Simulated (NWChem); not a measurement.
A series in which one site is exchanged, each optimised at PBE0/def2-SVP with NWChem, gas phase unless a solvent is named. All stand in one matching conformer (torsions within 35°), which need not be the lowest. Some are not confirmed as minima by frequencies. def2 effective core potentials on In; no spin-orbit coupling.

A: C=CB(F)F (C₂H₃BF₂; site = B)
B: C=[CH][Ga]([F])[F] (C₂H₃F₂Ga; site = Ga)
C: [F][In]([CH]=C)[F] (C2H3F2In; site = In)
D: [F][Al]([F])[CH]=C (C2H3AlF2; site = Al)

### Question
Rank them by static polarisability, PBE/def2-SVPD (bohr³), lowest first.

### Answer
A (40.4), D (48.6), B (51.7), C (60.0)
